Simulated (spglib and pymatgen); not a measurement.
Er₂V₂O₇: a form to analyse

An unreduced description of a crystal follows.

```cif
data_Er4O14V4
_chemical_formula_sum 'Er4 O14 V4'
_space_group_name_H-M_alt 'P 1'
_space_group_IT_number 1
_cell_length_a 17.21596
_cell_length_b 7.02839
_cell_length_c 7.02839
_cell_angle_alpha 120.000
_cell_angle_beta 90.000
_cell_angle_gamma 35.264
loop_
_space_group_symop_operation_xyz
  'x, y, z'
loop_
_atom_site_label
_atom_site_type_symbol
_atom_site_fract_x
_atom_site_fract_y
_atom_site_fract_z
_atom_site_occupancy
Er1 Er 0.34851 0.07621 0.91661 1
Er2 Er 0.34851 0.57621 0.41661 1
Er3 Er 0.84851 0.07621 0.41661 1
Er4 Er 0.34851 0.57621 0.91661 1
O1 O 0.18032 0.66259 0.91661 1
O2 O 0.18032 0.24897 0.50299 1
O3 O 0.18032 0.66259 0.50299 1
O4 O 0.93032 0.66259 0.91661 1
O5 O 0.51670 0.48983 0.91661 1
O6 O 0.93032 0.66259 0.50299 1
O7 O 0.47351 0.07621 0.91661 1
O8 O 0.93032 0.24897 0.50299 1
O9 O 0.76670 0.48983 0.33023 1
O10 O 0.51670 0.90345 0.33023 1
O11 O 0.76670 0.48983 0.91661 1
O12 O 0.51670 0.48983 0.33023 1
O13 O 0.76670 0.90345 0.33023 1
O14 O 0.22351 0.07621 0.91661 1
V1 V 0.34851 0.07621 0.41661 1
V2 V 0.84851 0.57621 0.91661 1
V3 V 0.84851 0.57621 0.41661 1
V4 V 0.84851 0.07621 0.91661 1
```

Determine the space group and list the independent atoms.

Cubic, point group m-3m, Pearson symbol cF88; the primitive cell holds 22 atoms. Sites, in one of the equivalent choices of origin:

Space group Fd-3m, origin choice 1 (No. 227); a = b = c = 9.9396 Å, α = β = γ = 90.00°

```tsv
atom	site	symmetry	x	y	z
Er	16c	.-3m	0.1250	0.1250	0.1250
V	16d	.-3m	0.6250	0.6250	0.6250
O	8a	-43m	0.0000	0.0000	0.0000
O	48f	2.mm	0.0000	0.0000	0.2932
```

Structure: Materials Project mp-557684, relaxed with DFT. By spglib and pymatgen, symprec 0.01 Å.
